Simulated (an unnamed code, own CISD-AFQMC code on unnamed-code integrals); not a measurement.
CH4Si, SMILES `C=[SiH2]` (charge 0, multiplicity 1).

Z-matrix (Å, degrees):
```
Si
C 1 1.7009
H 2 1.0823 1 122.25
H 2 1.0823 3 115.50 1 180.00
H 1 1.4730 2 122.63 3 0.00
H 1 1.4730 5 114.74 2 180.00
```
Charge 0, spin multiplicity 1.

Frozen-core correlation energies in cc-pVTZ at a geometry from B3LYP-D3(BJ)/def2-TZVP, on an HF energy of -329.08663 Ha (<S^2> = 0.00, restricted and unstable towards unrestricted orbitals). Wave-function levels are from the unnamed code, the walk from an own CISD-AFQMC code on the unnamed code integrals (time step 0.005/Ha, trial state from CCSD amplitudes, largest double 0.13).

```tsv
level	correlation energy (mHa)
MP2	-296.0
CCSD	-325.9
CCSD(T)	-340.4
```

Question: What correlation energy does phaseless AFQMC give, and where does it lie among these levels?

Answer: -341.5 ± 0.4 mHa (one standard error). AFQMC minus each level: MP2 -45.5 mHa, CCSD -15.6 mHa, CCSD(T) -1.1 mHa.
